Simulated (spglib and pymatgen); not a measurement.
Sc$_{2}$(Al$_{3}$Co)$_{3}$: orthorhombic, a = 12.4706 Å, b = 7.2933 Å, c = 9.0048 Å, α = 90.00°, β = 90.00°, γ = 90.00°.

Problem. Compute d for (-2 3 3) and (112) and their interplanar angle.

Solution. d(-2 3 3) = 1.808 Å, d(112) = 3.662 Å, angle between normals 38.9°; both lie in the zone [3 7 -5].

Problem. Compute d for (223) and (3 0 -1) and their interplanar angle.

Solution. d(223) = 2.172 Å, d(3 0 -1) = 3.774 Å, angle between normals 89.3°; both lie in the zone [-2 11 -6].

Problem. Compute d for (3 -1 0) and (-2 1 3) and their interplanar angle.

Solution. d(3 -1 0) = 3.611 Å, d(-2 1 3) = 2.536 Å, angle between normals 121.7°; both lie in the zone [-3 -9 1].

Structure: Materials Project mp-1209089, relaxed with DFT. Worked out with spglib and pymatgen to 0.01 Å.
